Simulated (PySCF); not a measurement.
Level of theory: ωB97X-D3(BJ)/def2-TZVP // PBE0-D3(BJ)/def2-TZVP in PySCF 2.14.0. Isolated molecules, 0 K electronic values unless said otherwise. Delta-SCF ions had no search for a lower state. 

Reference species (SMILES): `F[Si](F)(F)F` (neutral, multiplicity 1).

The vertical ionisation energy (Delta-SCF) is 15.91 eV. The HOMO–LUMO gap is 18.06 eV and the HOMO is -15.40 eV.

After one change: the vertical ionisation energy (Delta-SCF) falls by 2.50 eV; the HOMO–LUMO gap decreases by 2.45 eV; the HOMO goes up by 2.41 eV.

Q: Name the change that produced these shifts. The new species is one of these.
A. `F[Si](F)(Cl)Cl`
B. `F[Si](Cl)(Cl)Cl`
C. `Cl[Si](Cl)(Cl)Cl`
D. `F[Si](F)(F)Cl`

A: D, `F[Si](F)(F)Cl`
